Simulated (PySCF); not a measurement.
Gas-phase reaction: 3 C₂H₅OH → CH₃CHO (ethanal) + C₄H₁₀ (n-butane) + 2 H₂O

Computed with PySCF and rigid-rotor harmonic-oscillator thermochemistry at 1 bar. 'Table' is the NASA 1993 thermochemical table (part measured, part estimated). † marks an energy on the PBE0/def2-TZVP geometry and frequencies. All species are closed-shell singlets.

M06-2X/def2-TZVP† gives ΔH°(298 K) = -42.8 kJ.

Problem. What does LDA/def2-TZVP† give, and where does the table lie?

Solution. LDA/def2-TZVP†: -14.9 kJ. Table: -70.8 kJ.
